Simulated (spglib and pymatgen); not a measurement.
Simulated powder pattern, Co Kα, λ = 1.79026 Å (kinematic, ideal powder, no thermal factors, no anomalous dispersion; the 14 strongest lines at most, above 1 %, up to 2θ = 90°):

```tsv
2θ (°)	I/Imax (%)
26.10	6.5
26.84	11
37.79	100
38.33	48
46.96	24
53.68	16
55.32	30
61.02	3.0
62.16	3.0
67.87	20
68.95	36
80.72	18
82.08	9.2
86.94	2.8
```

Problem. Which structure gives this pattern?
A) BaNd(CoO3)2, P4/mmm (No. 123), a = b = 3.8562 Å, c = 7.9299 Å, α = β = γ = 90.00°
B) Ba2CoSi2O7, P-42₁m (No. 113), a = b = 8.3192 Å, c = 5.4856 Å, α = β = γ = 90.00°
C) BaNdInO4, P2₁/c (No. 14), a = 9.2368 Å, b = 6.1282 Å, c = 8.3685 Å, α = γ = 90.00°, β = 103.40°
D) BaNd2CuO5, P4/mbm (No. 127), a = b = 6.7658 Å, c = 5.8837 Å, α = β = γ = 90.00°

Solution. A, BaNd(CoO3)2, P4/mmm (No. 123), a = b = 3.8562 Å, c = 7.9299 Å, α = β = γ = 90.00°

Other candidates: BaNd2CuO5, DFT-relaxed, Materials Project mp-6704; Ba2CoSi2O7, DFT-relaxed, Materials Project mp-510015; BaNdInO4, DFT-relaxed, Materials Project mp-1192583.

Structure: Materials Project mp-555635, relaxed with DFT. Worked out with spglib and pymatgen to 0.01 Å.
